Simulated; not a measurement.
# Ta2NCl2 MXene bilayer (AB) in a perpendicular field

What dipole does a perpendicular field induce in the Ta2NCl2 MXene bilayer (AB)? A positive field points along +c.

Method: plane-wave DFT, PBE-D3(BJ), built-in PAW.

### 1. Set-up

The cell holds 10 atoms: 4 Cl, 4 Ta and 2 N. Cell: a = 3.155 Å, b = 3.155 Å, c = 61.418 Å, α = 90.0°, β = 90.0°, γ = 120.0°. Regions: layer 1: Ta2NCl2 MXene, 5 atoms (2 Cl, 2 Ta and 1 N); layer 2: Ta2NCl2 MXene, 5 atoms (2 Cl, 2 Ta and 1 N). Vacuum lies along c.

### 2. Relaxing the slab

The starting cell is a guess, so the in-plane lattice and the atoms are relaxed first, with the slab cut off from its images along the normal.

Contents of input.yaml:

```yaml
crystal:
  lattice:
    - [3.15458, 0.0, 0.0]
    - [-1.57729, 2.7319464183, 0.0]
    - [0.0, 0.0, 61.4179004546]
  atoms:
    - { symbol: Cl, position: [0.3333333333, 0.6666666667, 0.3761118473] }
    - { symbol: Ta, position: [0.6666666667, 0.3333333333, 0.4051711587], spin: 1.0 }
    - { symbol: "N", position: [0.0, 0.0, 0.4254374526] }
    - { symbol: Ta, position: [0.3333333333, 0.6666666667, 0.4457037465], spin: 1.0 }
    - { symbol: Cl, position: [0.6666666667, 0.3333333333, 0.4747630579] }
    - { symbol: Cl, position: [0.6666666667, 0.3333333333, 0.5252369421] }
    - { symbol: Ta, position: [0.0, 0.0, 0.5542962535], spin: 1.0 }
    - { symbol: "N", position: [0.3333333333, 0.6666666667, 0.5745625474] }
    - { symbol: Ta, position: [0.6666666667, 0.3333333333, 0.5948288413], spin: 1.0 }
    - { symbol: Cl, position: [0.0, 0.0, 0.6238881527] }
  periodic: [true, true, false]
magnetization:
  spin_polarized: true
kpoints:
  mp_grid: { grid: [12, 12, 1] }
hamiltonian:
  xc: pbe
  dispersion: d3bj
scf:
  occupations: { method: fermi_dirac, width: 0.05 }
  convergence: { dr2_threshold: 1.0e-09 }
relax:
  f_tol: 0.004
  max_steps: 90
  cell: {}
output:
  write_potential: true
  write_density: true
  volumetric_format: npy
```

The run is started by

```
> dft run input.yaml --threads 4 --pin off --max-ram 12288MiB --backend cpu --events-out ev --progress --plain --runs-dir out
```

Numbers of over 12 decimals in the logs are rounded to 6 here.

The log of the run:

```text
Warning: relax.cell: scf.convergence.dr2_threshold = 1e-9 eV is looser than the 1.57246920014e-10 eV advised for a relaxation that steers and ends on the stress (1e-10 eV for each atom of the cell: 10, times the square of relax.cell.stress_2d_tol = 0.05 N/m over 25.2 Å (the atoms' height at the walk's start and 5 Å past either face), 1.983e-2 GPa, over a crystal's default 0.05). What an SCF threshold leaves in a stress goes as its square root, and in the free energy as the threshold itself, and one threshold admits the most on a small cell: [figures from the program's tests cut] Set scf.convergence.dr2_threshold to 1.57246920014e-10 eV or tighter. [rest of the remark cut]
Engine: dft, x86_64-unknown-linux-gnu
Pseudopotentials: kind: paw
Pseudopotential: Cl, paw, valence charge 7, recommended cutoff 420 eV (normal), Cl.paw
Pseudopotential: Ta, paw, valence charge 13, recommended cutoff 420 eV (normal), Ta.paw
Pseudopotential: N, paw, valence charge 5, recommended cutoff 420 eV (normal), N.paw
Functional definition: PBE
  parameter kappa = 0.804
  parameter beta = 0.066725
  exchange = pbe_x(kappa = kappa, mu = beta*pi^2/3)
  correlation = pbe_c(beta = beta)
Crystal: 10 atoms, lattice volume = 529.308 Å³
Basis set: ecut = 420 eV, 10213 PW (Γ), exchange–correlation on 48×48×864 points (8 copies of the dense FFT grid, shifted against one another)
Bands: 57, of which v1, the nominal top of the filled ones, is band 45 counted from 1 (44 counted from 0)
Symmetry: 12 space group operations
Space group: P-3m1 (ITA 164), of the structure as read, at distance tolerance 8.1e-5 Å
Magnetic group: BNS 164.85 (UNI 1315), of the structure as read, at distance tolerance 8.1e-5 Å
k-points: 19 of 144
Non-local potential: Cl, projectors of the file, l = 0: 2, l = 1: 2, l = 2: 2
Non-local potential: Ta, projectors of the file, l = 0: 3, l = 1: 2, l = 2: 2, l = 3: 1
Non-local potential: N, projectors of the file, l = 0: 2, l = 1: 2, l = 2: 1
PAW form: soft (Blöchl's): semilocal exchange-correlation on the pseudo side does not see the compensation charge
PAW one-centre angular grid: Cl, 110 points (default); XC on 64 Gauss nodes
PAW one-centre angular grid: Ta, 590 points (default); XC on 64 Gauss nodes
PAW one-centre angular grid: N, 110 points (default); XC on 64 Gauss nodes
Initial density: superposition of atomic densities (neutral atoms: chi_scale 0, normalization atom)
Starting moments: Σ|m| = 4 μB on 4 of 10 sites
Initial wavefunctions: pseudopotential atomic-orbital guess
Functional: x = pbe(κ = 0.804, μ = 0.219515), c = pbe(β = 0.066725)
SCF iter   1: F=—  HF=-44830.299224 eV  |F-HF|=—  |Δ(HF+E_count)|=         —  Δρ=2.74e-2 (↑2.74e-2 ↓2.40e-2)  dr2=2.61e1  dr2_m=1.98e-1  M=1.914 μB ∫|m|=2.023 μB  β_m=0.30  ethr=3.10e-3  ⟨swp⟩=12.8  Hψ=14942  notcnv=0  defer=6
Mixer restart at iter 1: flushing history
preconditioner: auto → LDOS  [metal: Δε(μ)=0.006 eV  Ē_g=10.459 eV  σ=0.050 eV  W_gap=0.03  n_scr=38 (ndim 8)  ℏωp=12.3 eV  f_vac=0.696  D(μ)=6.29/eV (n_scr^D=28)]
spin=Collinear: LDOS preconditioning applied to the charge; magnetization (m = ρ↑ − ρ↓) channel mixes plain (no charge-response kernel on spin).
SCF iter   2: F=—  HF=-44828.319284 eV  |F-HF|=—  |Δ(HF+E_count)|=    1.98e0  Δρ=2.11e-2 (↑2.11e-2 ↓1.88e-2)  dr2=1.55e1  dr2_m=1.23e-1  M=1.680 μB ∫|m|=1.756 μB  β_m=0.65  ethr=3.10e-3  ⟨swp⟩=3.6  Hψ=3804  notcnv=0  defer=105
SCF iter   3: F=—  HF=-44825.590328 eV  |F-HF|=—  |Δ(HF+E_count)|=    2.73e0  Δρ=3.21e-3 (↑3.21e-3 ↓2.87e-3)  dr2=2.16e-1  dr2_m=8.24e-3  M=0.819 μB ∫|m|=0.832 μB  β_m=0.62  ethr=3.10e-3  ⟨swp⟩=5.9  Hψ=6176  notcnv=0  defer=115
SCF iter   4: F=—  HF=-44825.665524 eV  |F-HF|=—  |Δ(HF+E_count)|=         —  Δρ=2.25e-3 (↑2.12e-3 ↓2.25e-3)  dr2=2.66e-2  dr2_m=1.48e-2  M=0.359 μB ∫|m|=0.376 μB  β_m=0.62  ethr=2.41e-4  ⟨swp⟩=4.9  Hψ=5536  notcnv=0  defer=81
SCF iter   5: F=—  HF=-44825.676922 eV  |F-HF|=—  |Δ(HF+E_count)|=   1.14e-2  Δρ=1.25e-3 (↑1.09e-3 ↓1.25e-3)  dr2=5.71e-3  dr2_m=5.77e-3  M=0.231 μB ∫|m|=0.242 μB  β_m=0.81  ethr=2.95e-5  ⟨swp⟩=3.4  Hψ=4779  notcnv=0  defer=81
SCF iter   6: F=—  HF=-44825.681571 eV  |F-HF|=—  |Δ(HF+E_count)|=   4.65e-3  Δρ=4.42e-4 (↑4.11e-4 ↓4.42e-4)  dr2=7.78e-4  dr2_m=7.30e-4  M=0.084 μB ∫|m|=0.087 μB  β_m=0.85  ethr=6.35e-6  ⟨swp⟩=3.1  Hψ=4795  notcnv=0  defer=81
SCF iter   7: F=—  HF=-44825.682157 eV  |F-HF|=—  |Δ(HF+E_count)|=   5.86e-4  Δρ=1.04e-4 (↑1.04e-4 ↓9.80e-5)  dr2=5.44e-5  dr2_m=3.97e-5  M=0.020 μB ∫|m|=0.021 μB  β_m=0.82  ethr=8.64e-7  ⟨swp⟩=3.6  Hψ=5194  notcnv=0  defer=81
SCF iter   8: F=—  HF=-44825.682197 eV  |F-HF|=—  |Δ(HF+E_count)|=   3.93e-5  Δρ=3.67e-5 (↑3.67e-5 ↓2.65e-5)  dr2=9.58e-6  dr2_m=3.71e-6  M=0.006 μB ∫|m|=0.007 μB  β_m=0.85  ethr=6.05e-8  ⟨swp⟩=3.5  Hψ=5195  notcnv=0  defer=81
SCF iter   9: F=—  HF=-44825.682205 eV  |F-HF|=—  |Δ(HF+E_count)|=   8.59e-6  Δρ=8.32e-6 (↑8.32e-6 ↓7.34e-6)  dr2=4.49e-7  dr2_m=2.06e-7  M=0.002 μB ∫|m|=0.002 μB  β_m=0.85  ethr=1.06e-8  ⟨swp⟩=3.2  Hψ=4895  notcnv=0  defer=81
SCF iter  10: F=—  HF=-44825.682206 eV  |F-HF|=—  |Δ(HF+E_count)|=   7.51e-7  Δρ=2.12e-6 (↑2.12e-6 ↓1.96e-6)  dr2=6.86e-8  dr2_m=9.24e-9  M=0.000 μB ∫|m|=0.000 μB  β_m=0.80  ethr=4.99e-10  ⟨swp⟩=3.6  Hψ=5431  notcnv=0  defer=81
SCF iter  11: F=—  HF=-44825.682206 eV  |F-HF|=—  |Δ(HF+E_count)|=   2.78e-8  Δρ=6.85e-7 (↑6.85e-7 ↓5.63e-7)  dr2=5.50e-9  dr2_m=7.27e-10  M=0.000 μB ∫|m|=0.000 μB  β_m=0.79  ethr=7.62e-11  ⟨swp⟩=3.1  Hψ=4762  notcnv=0  defer=81
SCF iter  12: F=-44825.682206 eV  HF=-44825.682206 eV  |F-HF|=1.19e-8  |Δ(HF+E_count)|=   4.11e-8  Δρ=1.76e-7 (↑1.76e-7 ↓1.62e-7)  dr2=2.96e-10  dr2_m=5.30e-11  M=0.000 μB ∫|m|=0.000 μB  ethr=1.11e-12  ⟨swp⟩=9.8  Hψ=20009  notcnv=0
WARN: the starting moments were not kept: the SCF closed with an absolute magnetisation of 2.2e-5 μB, where they sum to 4 μB in size (4 sites). That is at most 0.1 of that sum. Measured as dr2_m measures the in/out step, that magnetisation stands 2.4e-11 eV from none, at or under the dr2_threshold of 1.0e-9 eV: it is no larger than a step whose dr2_m would equal this threshold. The system may hold no moment; this SCF [...]
SCF 1 converged in 12 iterations: F = -44825.682206 eV  dr2 = 2.96e-10
  greatest PAW one-centre occupation: 0.999 electrons in one spin orbital (limit 2), on the Ta atom at site 8 (counted from 0), in its partial waves of l = 0
[...]
relax step   9: F+E_penalty+E_count = -44825.97929266 eV  Δ(F+E_penalty+E_count) = -1.491e-4 eV  max|allowed force component| = 6.388e-4 eV/Å  Δτ_max = 0.0036 Å  P = +0.002 N/m  Ω = 492.669 Å³  energy of the carried Pulay correction = +1.072e-4 eV  fix = [c, alpha, beta]  reactions: c +0.000 N/m  (7 SCF iters, accepted)
iter 1 solved again at ethr=1.32e-7 eV; its pass at ethr=3.10e-3 eV (dr2=1.19e-4 eV) is discarded
SCF iter   1: F=—  HF=-44825.978807 eV  |F-HF|=—  |Δ(HF+E_count)|=         —  Δρ=9.80e-7 (↑9.80e-7 ↓9.78e-7)  dr2=7.06e-9  dr2_m=1.44e-11  M=0.000 μB ∫|m|=0.000 μB  β_m=0.65  ethr=1.32e-7  ⟨swp⟩=7.7  Hψ=26598  notcnv=0
eigensolver tolerance schedule: the retry pair's looser diagonalisation over-reported the residual by 16790.87 of it (diagonalisation noise at 2.49 of the residual, at the tolerance the schedule requests for it); recorded, not acted on — ethr = c·dr2/N_el stays at c = 1.0e-1
preconditioner: auto → LDOS  [metal: Δε(μ)=0.048 eV  Ē_g=9.964 eV  σ=0.050 eV  W_gap=0.23  n_scr=36 (ndim 8)  ℏωp=12.7 eV  f_vac=0.682  D(μ)=3.68/eV (n_scr^D=22)]
spin=Collinear: LDOS preconditioning applied to the charge; magnetization (m = ρ↑ − ρ↓) channel mixes plain (no charge-response kernel on spin).
SCF iter   2: F=—  HF=-44825.979165 eV  |F-HF|=—  |Δ(HF+E_count)|=   3.58e-4  Δρ=5.70e-7 (↑5.68e-7 ↓5.70e-7)  dr2=3.77e-9  dr2_m=4.92e-12  M=0.000 μB ∫|m|=0.000 μB  β_m=0.39  ethr=7.85e-12  ⟨swp⟩=7.9  Hψ=11462  notcnv=0
SCF iter   3: F=—  HF=-44825.979165 eV  |F-HF|=—  |Δ(HF+E_count)|=   1.02e-8  Δρ=3.79e-7 (↑3.79e-7 ↓3.79e-7)  dr2=9.02e-10  dr2_m=4.18e-12  M=0.000 μB ∫|m|=0.000 μB  β_m=0.69  ethr=4.19e-12  ⟨swp⟩=2.6  Hψ=3253  notcnv=0
SCF iter   4: F=-44825.979165 eV  HF=-44825.979165 eV  |F-HF|=2.50e-9  |Δ(HF+E_count)|=   2.15e-9  Δρ=2.08e-7 (↑2.08e-7 ↓2.07e-7)  dr2=5.69e-10  dr2_m=2.50e-13  M=0.000 μB ∫|m|=0.000 μB  ethr=1.00e-12  ⟨swp⟩=16.7  Hψ=21461  notcnv=0
the starting moments were not kept: the SCF closed with an absolute magnetisation of 1.9e-6 μB, where they sum to 4 μB in size (4 sites). That is at most 0.1 of that sum. Measured as dr2_m measures the in/out step, that magnetisation stands 1.7e-13 eV from none, at or under the dr2_threshold of 1.0e-9 eV: it is no larger than a step whose dr2_m would equal this threshold.
SCF 10 converged in 4 iterations: F = -44825.979165 eV  dr2 = 5.69e-10
relax step  10: F+E_penalty+E_count = -44825.97916463 eV  Δ(F+E_penalty+E_count) = +1.280e-4 eV  max|allowed force component| = 6.387e-4 eV/Å  Δτ_max = 0.0000 Å  P = +0.001 N/m  Ω = 492.669 Å³  fix = [c, alpha, beta]  reactions: c +0.000 N/m  stress off target by 7.40e-4 N/m on what of the cell is left free  SCF on the basis re-selected at this cell (its energy is not comparable with the rows above)  (4 SCF iters)
basis re-selected at this cell: Δ(F+E_penalty+E_count) = +1.280e-4 eV, ΔP = -0.002 N/m vs the last step (what re-selecting the basis moved, of the pressure what is left beyond the Pulay correction that the steps carried, after the strain that the cell walked since its last selection, with what the two solves' SCF thresholds leave and, on support functions, any second-order correction that the steps lacked; it is no m [...]
WARN: The input density's exchange-correlation potential varies sharply where the density is thin. Do not read a vacuum level from v_tot or v_xc, or from such a field of the output density. On a cell that repeats whose density bears no net charge and no dipole along the vacuum's axis use v_es (v_loc + v_h of the components); under efield.dipole_correction with no amplitude use v_es + v_field, which holds any external [...]
SCF converged after 4 iterations
Magnetization: 0.0000 μB (45.0000 up, 45.0000 down)
Absolute magnetization: 0.0000 μB (∫|ρ↑−ρ↓|, with the PAW one-centre terms)
Spin contamination: 0.0000 ħ² per cell (⟨S²⟩ above its minimum at these occupations)
Per-site moments (μB) at R_I (Å): [(-4.056526637583957e-9, 1.051864), (-8.495356937153751e-8, 0.916016), (3.74289102162584e-8, 0.915617), (1.7470501113155453e-7, 0.915617), (-1.6876727182276976e-8, 1.050384), (-1.6876727245328156e-8, 1.050384), (1.747050110965189e-7, 0.915617), (3.74289102016398e-8, 0.915617), (-8.495356931619654e-8, 0.916016), (-4.056526504589391e-9, 1.051864)]
Free energy (F): -44825.979165 eV
Harris-Foulkes:  -44825.979165 eV  (|F-HF|=2.50e-9)
Internal energy: -44825.947694 eV  (E = F + TS)
E sigma→0 (E₀):  -44825.963429 eV
Entropy (-TS):   -0.031471 eV (-3.147 meV/atom)
Fermi energy:    -3.592222 eV
--- Per-component energies (eV) ---
  E_band       = -2191.852534
  E_kinetic    = 2388.531388
  E_local      = -847862.839494  (includes V_loc(G=0)·N_el)
  E_nonlocal   = 263.753728
  E_hartree    = 422481.504813
  E_xc         = -1428.172427
  E_vxc        = -1465.254265  (∫ρ·V_xc dr)
  E_paw        = -36479.026621  (= ΣΔE_a)
  E_vpaw       = -479.056369  (= ΣTr[D̂ρ^β])
  E_aug_tail   = 0.001124  (compensation charges beyond the density's cutoff)
  E_ewald      = 415813.909227
  E_disp       = -3.609433  (pairwise vdW)
  E_smearing   = -0.031471  (= −TS)
  E_closure    = -0.000000  (closes the sum)
  Σ components = -44825.979165   (vs F -44825.979165, Δ=0.00e0)
--- Forces (eV/Å), atoms counted from 1 ---
  atom   1  Cl     0.00000000    -0.00000000    -0.00038351
  atom   2  Ta    -0.00000000    -0.00000000    -0.00003912
  atom   3  N     -0.00000000     0.00000000     0.00063865
  atom   4  Ta     0.00000000     0.00000000    -0.00059280
  atom   5  Cl    -0.00000000     0.00000000     0.00025744
  atom   6  Cl     0.00000000    -0.00000000    -0.00025744
  atom   7  Ta    -0.00000000    -0.00000000     0.00059280
  atom   8  N      0.00000000    -0.00000000    -0.00063865
  atom   9  Ta     0.00000000     0.00000000     0.00003912
  atom  10  Cl     0.00000000     0.00000000     0.00038351
  max |Σ_I F_I| component: 8.10e-18 eV/Å
--- 2D stress c σ (N/m, compression-positive) ---
        0.000740      -0.000000       0.000000
        0.000000       0.000740       0.000000
        0.000000       0.000000       0.000000
  P = ½ c Tr σ = 0.0007 N/m
--- Band table (eV; the first three rows and the last of 38) ---
  k-point 0 ↑: bands = [... 41 lower, -6.4428, -4.3515, -4.3515, -4.3469, -4.3469, -3.7580, -3.7053, -2.8197, ... 8 higher]
  k-point 1 ↑: bands = [... 41 lower, -6.2681, -4.7554, -4.7225, -4.1683, -4.1635, -3.5678, -3.5060, -3.0651, ... 8 higher]
  k-point 2 ↑: bands = [... 41 lower, -6.1328, -5.2236, -5.1205, -3.6344, -3.6298, -3.5667, -3.4901, -3.4495, ... 8 higher]
  k-point 18 ↓: bands = [... 41 lower, -4.4172, -3.7009, -3.6157, -3.6157, -3.5250, -3.4893, -3.4893, -1.5196, ... 8 higher]
  the weakly bound empty levels are not read free of the cell's end (no_gap_told)
--- Relaxed structure (8 steps of the walk, 7 accepted, 2 SCFs on fresh bases) ---
  F+E_penalty+E_count = -44825.97916463 eV   max|allowed force component| = 6.387e-4 eV/Å   (the final SCF, on the basis selected at the relaxed cell)
  cell:  # Å, volume = 492.6688 Å³
    - [3.043440, 0.0, 0]
    - [-1.521720, 2.635696, 0]
    - [0, 0, 61.4179004546]
  atoms:
    - { symbol: Cl, position: [0.333333, 0.666667, 0.368191] }
    - { symbol: Ta, position: [0.666667, 0.333333, 0.398278] }
    - { symbol: N, position: [-1.3569730257035534e-18, 1.1102230246493905e-17, 0.420387] }
    - { symbol: Ta, position: [0.333333, 0.666667, 0.442469] }
    - { symbol: Cl, position: [0.666667, 0.333333, 0.472477] }
    - { symbol: Cl, position: [0.666667, 0.333333, 0.527523] }
    - { symbol: Ta, position: [1.0582027042961431e-17, 1.110223024649393e-17, 0.557531] }
    - { symbol: N, position: [0.333333, 0.666667, 0.579613] }
    - { symbol: Ta, position: [0.666667, 0.333333, 0.601722] }
    - { symbol: Cl, position: [1.7335982667976153e-17, 1.1102230246493856e-17, 0.631809] }
```

It took 3.2 min on 4 threads of AMD EPYC 7R13 (Zen 3), shared host; peak memory 1.7 GiB; 12 min of CPU time.

Relaxation path:

```csv
step,energy less that of the first step (eV),largest force component (eV/Å),volume (Å³)
1,0.0000,0.4255,529.31
2,-0.1694,0.7044,504.97
3,-0.2672,0.5551,493.96
4,-0.3032,0.0627,491.75
5,-0.3034,0.0065,493.56
6,-0.3036,0.0451,492.61
7,-0.3038,0.0019,493.03
8*,-0.2969,0.0021,493.03
9,-0.2971,0.0006,492.67
10*,-0.2970,0.0006,492.67
```

Relaxation steps marked * repeat the geometry before them on a plane-wave basis chosen anew for their cell, so energy and pressure can jump there. Relaxation step 6 was tried and not accepted.

The run keeps the 12 symmetry operations that it works with, so distortions that break them were not tested.

```csv
cell as run,before,after,change
a (Å),3.155,3.043,-3.5 %
b (Å),3.155,3.043,-3.5 %
```

The atoms that moved most (Å, along periodic axes as changes of fractional coordinates times the final cell, across vacuum about the mean position):

```csv
atom,dx,dy,dz,length
Cl10,0.000,0.000,0.487,0.487
Cl1,0.000,0.000,-0.487,0.487
Ta2,0.000,0.000,-0.423,0.423
Ta9,0.000,0.000,0.423,0.423
N3,0.000,0.000,-0.310,0.310
N8,0.000,0.000,0.310,0.310
Ta7,0.000,0.000,0.199,0.199
Ta4,0.000,0.000,-0.199,0.199
```

Final coordinates:

```cif
data_structure
_symmetry_space_group_name_H-M 'P 1'
_symmetry_Int_Tables_number 1
_cell_length_a 3.0434
_cell_length_b 3.0434
_cell_length_c 61.4179
_cell_angle_alpha 90.000
_cell_angle_beta 90.000
_cell_angle_gamma 120.000
_cell_volume 492.67
loop_
_atom_site_label
_atom_site_type_symbol
_atom_site_fract_x
_atom_site_fract_y
_atom_site_fract_z
_atom_site_occupancy
Cl1 Cl 0.33333 0.66667 0.36819 1
Ta2 Ta 0.66667 0.33333 0.39828 1
N3 N 0.00000 0.00000 0.42039 1
Ta4 Ta 0.33333 0.66667 0.44247 1
Cl5 Cl 0.66667 0.33333 0.47248 1
Cl6 Cl 0.66667 0.33333 0.52752 1
Ta7 Ta 0.00000 0.00000 0.55753 1
N8 N 0.33333 0.66667 0.57961 1
Ta9 Ta 0.66667 0.33333 0.60172 1
Cl10 Cl 0.00000 0.00000 0.63181 1
```

This step gave:

| Property | Result |
| --- | --- |
| energy at zero smearing | -44825.9634 eV |

The lattice constant a goes from 3.155 to 3.043 Å.

(Continued in part 2 of 3.)

[Logs are printed without paths, hosts, clocks, repeated set-up lines and the standing remarks that a program may print on its own settings, such as how far it seeks lower states.]

[Hosts, paths, dates, database ids (printed as entryN), source tags and the programs' standing remarks are cut or masked in the printed files.]

[Maps of the electrostatic potential energy from the program leave out the sawtooth potential of an applied field or a dipole correction, so their vacuum need not be flat; planar profiles and work functions include it.]
